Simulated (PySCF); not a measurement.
PySCF job for C₂HF₄, SMILES F[C](F)C(F)F, multiplicity 2, PBE0/pcH-1. Geometry: PBE0-D3(BJ)/def2-SVP. The isomer is the one that the SMILES or the coordinates give; other isomers of the formula were not compared. The values are those of a single conformer.

```python
import numpy as np
from pyscf import gto, scf, dft
from pyscf.prop.hfc import uks as hfc
from pyscf.prop.gtensor import uks as gtensor

mol = gto.M(
    atom='''
    F     1.19172055   -1.34566270   -0.36972332
    C     0.71023350   -0.11939823   -0.36013303
    F     1.37546949    0.66388829    0.45629054
    C    -0.78500203   -0.04080735   -0.26547155
    F    -1.19673512   -0.33582670    0.98891943
    F    -1.18185299    1.20828041   -0.55093797
    H    -1.24880631   -0.75488030   -0.96731083
    ''',
    basis='pcH-1',
    charge=0,
    spin=1,
    max_memory=1600,
    verbose=3,
)
mf = dft.UKS(mol, xc='pbe0').density_fit(auxbasis='def2-universal-jkfit')
mf.grids.level = 3
mf.conv_tol = 1e-10
mf.max_cycle = 100
mf.kernel()
fine, coarse = mf.grids, dft.Grids(mol).set(level=1).build(with_non0tab=True)
for _ in range(3):  # follow internal instabilities
    mf.grids = coarse
    mo, _, stable, _ = mf.stability(return_status=True, nroots=4)
    mf.grids = fine
    if stable:
        break
    mf.kernel(mf.make_rdm1(mo, mf.mo_occ))
A = hfc.HFC(mf).make_fcdip(mf.make_rdm1())  # Fermi contact and dipolar terms, MHz
print('atom   A(iso)/MHz   principal dipolar parts/MHz')
for i, a in enumerate(A):
    w = np.linalg.eigvalsh((a + a.T) / 2)
    print(f'{mol.atom_symbol(i):2s}{i + 1:3d} {w.mean():12.2f}', (w - w.mean()).round(2))
gt = gtensor.GTensor(mf)
gt.dia_soc2e, gt.para_soc2e, gt.so_eff_charge = None, None, True
gt.max_cycle_cphf = 60
g = gt.kernel()
```

Output:

```

WARN: HOMO -0.151114606834884 >= LUMO -0.151114606834867

converged SCF energy = -475.662508671968  <S^2> = 0.75273038  2S+1 = 2.0027285
<class 'pyscf.df.df_jk.DFUKS'> wavefunction is stable in the internal stability analysis
atom   A(iso)/MHz   principal dipolar parts/MHz
F   1       221.51 [-243.86 -215.14  459.  ]
C   2       383.47 [-77.47 -77.1  154.58]
F   3       224.37 [-241.99 -214.72  456.71]
C   4        51.42 [-6.01 -4.68 10.68]
F   5       142.40 [-86.76 -78.37 165.13]
F   6         7.27 [-12.9   -8.43  21.34]
H   7        -3.76 [-7.34 -4.67 12.01]
SOC(1e)/OZ [ 0.00295977  0.00266843 -0.00016423]
free electron g 2.00231930436182
g-tensor total [2.00507114 2.00479677 2.00191264]
g-shift (ppt) [ 2.75184038  2.4774694  -0.40666272]
```

The calculation finished and met its thresholds.

Cost: very roughly 2.7 core-minutes.
